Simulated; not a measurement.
Output of an unnamed-code run (abridged):

```
WARN dft: RAYON_NUM_THREADS=1 ignored (pool sized by the plan → 1); use --threads N
Pseudopotentials: kind: paw
Pseudopotential: Cr, paw, valence charge 14
Pseudopotential: Cd, paw, valence charge 20
Pseudopotential: Se, paw, valence charge 16
Pseudopotential: S, paw, valence charge 6
Crystal: 14 atoms, lattice volume = 286.680 Å³
Basis set: ecut = 420 eV, 5601 PW (Γ), exchange–correlation on 100×100×100 points (8 copies of the dense FFT grid, shifted against one another)
Bands: 106, of which v1, the nominal top of the filled ones, is band 82 counted from 1 (81 counted from 0)
Symmetry: 4 space group operations
Space group: Imm2 (ITA 44), of the structure as read, at distance tolerance 6.6e-5 Å
Magnetic group: BNS 44.229 (UNI 327), of the structure as read, at distance tolerance 6.6e-5 Å
k-points: 8 of 27 (time reversal used)
PAW frozen core: Cr, regenerated for the run's functional, and the local potential with it
PAW frozen core: Cd, regenerated for the run's functional, and the local potential with it
PAW frozen core: Se, regenerated for the run's functional, and the local potential with it
PAW frozen core: S, regenerated for the run's functional, and the local potential with it
Initial density: superposition of atomic densities (chi_scale 0.1, normalization cell, long waves kept (reshape's long-wave potential 0.04 eV rms))
Starting moments: Σ|m| = 12 μB on 4 of 14 sites
Initial wavefunctions: pseudopotential atomic-orbital guess
Eigensolver: davidson
Functional: x = pbesol(κ = 0.804, μ = 0.12345679012345678), c = pbesol(β = 0.046)
SCF iter   1: F=—  HF=-45932.864240 eV  |F-HF|=—  |Δ(HF+E_count)|=         —  Δρ=3.40e-2 (↑2.83e-2 ↓3.40e-2)  dr2=6.87e0  dr2_m=7.31e-1  M=11.967 μB ∫|m|=12.876 μB  β_m=0.30  ethr=3.10e-3  ⟨swp⟩=6.4  Hψ=6133  notcnv=0  defer=1
Mixer restart at iter 1: flushing history
all-band conjugate gradients solve this SCF's bands
preconditioner: auto → Resta (q_TF=auto, 2.486 Å⁻¹)
spin=Collinear: Resta preconditioning applied to the charge; magnetization (m = ρ↑ − ρ↓) channel mixes plain (no charge-response kernel on spin).
SCF iter   2: F=—  HF=-45931.995990 eV  |F-HF|=—  |Δ(HF+E_count)|=   8.68e-1  Δρ=2.28e-2 (↑1.93e-2 ↓2.28e-2)  dr2=2.01e0  dr2_m=6.33e-1  M=12.000 μB ∫|m|=13.200 μB  β_m=0.49  ethr=3.10e-3  ⟨swp⟩=2.0  Hψ=2235  notcnv=0  defer=214
   [... lines left out ...]
SCF iter   9: F=—  HF=-45931.475101 eV  |F-HF|=—  |Δ(HF+E_count)|=   1.23e-5  Δρ=4.09e-5 (↑4.09e-5 ↓1.90e-5)  dr2=1.07e-5  dr2_m=5.39e-7  M=12.000 μB ∫|m|=13.622 μB  β_m=0.72  ethr=2.15e-8  ⟨swp⟩=2.0  Hψ=2650  notcnv=0  defer=203
SCF iter  10: F=—  HF=-45931.475108 eV  |F-HF|=—  |Δ(HF+E_count)|=   6.56e-6  Δρ=7.88e-6 (↑7.88e-6 ↓7.43e-6)  dr2=7.36e-7  dr2_m=2.20e-8  M=12.000 μB ∫|m|=13.621 μB  β_m=0.79  ethr=6.54e-9  ⟨swp⟩=2.1  Hψ=2314  notcnv=0  defer=203
SCF iter  11: F=—  HF=-45931.475109 eV  |F-HF|=—  |Δ(HF+E_count)|=   1.10e-6  Δρ=3.39e-6 (↑3.39e-6 ↓3.11e-6)  dr2=1.30e-7  dr2_m=2.72e-9  M=12.000 μB ∫|m|=13.621 μB  β_m=0.79  ethr=4.49e-10  ⟨swp⟩=2.0  Hψ=2816  notcnv=0  defer=203
SCF iter  12: F=-45931.475109 eV  HF=-45931.475109 eV  |F-HF|=2.00e-8  |Δ(HF+E_count)|=   1.51e-7  Δρ=1.47e-6 (↑1.47e-6 ↓1.12e-6)  dr2=2.21e-8  dr2_m=5.01e-10  M=12.000 μB ∫|m|=13.621 μB  ethr=6.10e-11  ⟨swp⟩=9.1  Hψ=8027  notcnv=0
SCF 1 converged in 12 iterations: F = -45931.475109 eV  dr2 = 2.21e-8
SCF converged after 12 iterations
Magnetization: 12.0000 μB (88.0000 up, 76.0000 down)
Absolute magnetization: 13.6123 μB (∫|ρ↑−ρ↓|, with the PAW one-centre terms)
Spin contamination: 0.2978 ħ² per cell (⟨S²⟩ above its minimum at these occupations)
Per-site moments (μB) at R_I (Å): [(2.7557670213463576, 1.0048289893244708), (2.7557670213463563, 1.0048289893244704), (2.7372979568281663, 1.0002478754636381), (2.737297956828166, 1.0002478754636381), (0.017377386571044262, 1.051325111219007), [...]
Free energy (F): -45931.475109 eV
Harris-Foulkes:  -45931.475109 eV  (|F-HF|=2.00e-8)
Internal energy: -45931.475109 eV  (E = F + TS)
E sigma→0 (E₀):  -45931.475109 eV
Fermi energy:    8.609836 eV
--- Per-component energies (eV) ---
  E_band       = -2823.378883
  E_kinetic    = 3246.381500
  E_local      = -21476.998451  (includes V_loc(G=0)·N_el)
  E_nonlocal   = -609.679048
  E_hartree    = 9758.225742
  E_xc         = -1681.695824
  E_vxc        = -1863.398936  (∫ρ·V_xc dr)
  E_paw        = -19944.469844  (= ΣΔE_a)
  E_vpaw       = -1636.136409  (= ΣTr[D̂ρ^β])
  E_aug_tail   = 0.000251  (compensation charges beyond the density's cutoff)
  E_ewald      = -15226.951950
  E_core_change = 3.712514  (= ΣΔE_core)
  E_smearing   = -0.000000  (= −TS)
  E_closure    = -0.000000  (closes the sum)
  Σ components = -45931.475109   (vs F -45931.475109, Δ=0.00e0)
--- Forces (eV/Å), atoms counted from 1 ---
  atom   1  Cr     0.03297154     0.00000000    -0.01804739
  atom   2  Cr    -0.03297154     0.00000000    -0.01804739
  atom   3  Cr     0.00000000     0.02481017     0.01049700
  atom   4  Cr     0.00000000    -0.02481017     0.01049700
  atom   5  Cd    -0.00000000     0.00000000    -0.07463165
  atom   6  Cd    -0.00000000     0.00000000     0.11200124
  atom   7  Se     0.07944074     0.00000000    -0.05232008
  atom   8  Se    -0.07944074     0.00000000    -0.05232008
  atom   9  S      0.00000000    -0.09236939     0.08481311
  atom  10  S      0.00000000     0.09236939     0.08481311
  atom  11  S     -0.11214624    -0.00000000     0.04970567
   [... lines left out ...]
  max |Σ_I F_I| component: 9.10e-6 eV/Å
--- Stress (GPa, compression-positive) ---
       -4.185323      -0.000000      -0.000000
       -0.000000      -4.364845      -0.000000
       -0.000000      -0.000000      -4.275445
  P = ⅓ Tr σ = -4.2752 GPa (-42.752 kbar)
  The stress holds the Pulay correction. Without it, at fixed plane waves, as pw.x and ABINIT print it: P = -4.3048 GPa
--- Band table (eV; the first three rows and the last of 16) ---
  k-point 0 ↑: bands = ["-93.5730", "-93.5473", "-63.9566", "-63.9562", "-63.8705", "-63.8700", "-54.6743", "-54.6723", "-54.6708", "-54.6586", "-54.6472", "-54.6328", "-38.6997", "-38.6991", "-38.6910", "-38.6892", "-38.6883", "-38.6877", [...]
  k-point 1 ↑: bands = ["-93.5730", "-93.5473", "-63.9565", "-63.9563", "-63.8704", "-63.8701", "-54.6743", "-54.6723", "-54.6708", "-54.6586", "-54.6472", "-54.6328", "-38.6997", "-38.6992", "-38.6910", "-38.6893", "-38.6883", "-38.6877", [...]
  k-point 2 ↑: bands = ["-93.5730", "-93.5473", "-63.9565", "-63.9563", "-63.8705", "-63.8700", "-54.6743", "-54.6723", "-54.6708", "-54.6586", "-54.6472", "-54.6328", "-38.6997", "-38.6992", "-38.6910", "-38.6893", "-38.6883", "-38.6877", [...]
  k-point 7 ↓: bands = ["-93.5726", "-93.5492", "-60.9744", "-60.9742", "-60.9047", "-60.9041", "-54.6725", "-54.6709", "-54.6699", "-54.6609", "-54.6484", "-54.6329", "-38.7143", "-38.7137", "-38.7067", "-38.7051", "-38.7039", "-38.7035", [...]
```

The structure:

```
CELL_PARAMETERS angstrom
     -3.69517     3.70508     5.23486
      3.69517    -3.70508     5.23486
      3.69517     3.70508    -5.23486
ATOMIC_POSITIONS crystal
  Cr 0.62049 0.37108 0.75059
  Cr 0.62049 0.86990 0.24941
  Cr 0.61640 0.37449 0.24191
  Cr 0.13258 0.37449 0.75809
  Cd 0.24661 0.74661 0.50000
  Cd 0.01476 0.01476 0.00000
  Se 0.86149 0.13835 0.27686
  Se 0.86149 0.58463 0.72314
  S  0.85676 0.14301 0.71375
  S  0.42926 0.14301 0.28625
  S  0.38875 0.60878 0.22003
  S  0.38875 0.16872 0.77997
  S  0.39079 0.60608 0.78471
  S  0.82137 0.60608 0.21529
```
Moments meant for the start (each program seeds them in its own way; μB, in the order of the atoms Cr Cr Cr Cr Cd Cd Se Se S S S S S S): 3.0 3.0 3.0 3.0 0.0 0.0 0.0 0.0 0.0 0.0 0.0 0.0 0.0 0.0.

### Question
What input produced this log?

### Answer
Other spellings and defaults could give the same log, and not every line can be read from it. The input that was run (DFT, PBEsol, plane waves, default PAW files made with PBE):

Input for the unnamed code:
```yaml
# Cr2CdSeS3
crystal:
  lattice:
    - [-3.695170, 3.705080, 5.234860]
    - [3.695170, -3.705080, 5.234860]
    - [3.695170, 3.705080, -5.234860]
  atoms:
    - { symbol: Cr, position: [0.620490, 0.371080, 0.750590], spin: 3.0 }
    - { symbol: Cr, position: [0.620490, 0.869900, 0.249410], spin: 3.0 }
    - { symbol: Cr, position: [0.616400, 0.374490, 0.241910], spin: 3.0 }
    - { symbol: Cr, position: [0.132580, 0.374490, 0.758090], spin: 3.0 }
    - { symbol: Cd, position: [0.246610, 0.746610, 0.500000] }
    - { symbol: Cd, position: [0.014760, 0.014760, 0.000000] }
    - { symbol: Se, position: [0.861490, 0.138350, 0.276860] }
    - { symbol: Se, position: [0.861490, 0.584630, 0.723140] }
    - { symbol: S, position: [0.856760, 0.143010, 0.713750] }
    - { symbol: S, position: [0.429260, 0.143010, 0.286250] }
    - { symbol: S, position: [0.388750, 0.608780, 0.220030] }
    - { symbol: S, position: [0.388750, 0.168720, 0.779970] }
    - { symbol: S, position: [0.390790, 0.606080, 0.784710] }
    - { symbol: S, position: [0.821370, 0.606080, 0.215290] }
basis:
  ecutwfc: 420.0
kpoints:
  mp_grid: { grid: [3, 3, 3] }
hamiltonian:
  xc: pbesol
  pseudopotentials: { kind: paw }
magnetization:
  spin_polarized: true
scf:
  occupations: { method: gaussian, width: 0.05 }
output:
  forces: true
  eigenvalues: true
  stress: true
```

The starting cell comes from a database of computed structures (which also holds hypothetical and non-ambient phases and stackings), without a prior relaxation at this level. The magnetic order is the one reached from the typed start; others were not searched systematically. With a pressure of about -4 GPa the cell is away from its equilibrium volume at this level. The unnamed code's pressure includes its estimate of the finite-basis (Pulay) stress.

The unnamed code is an electronic-structure program.
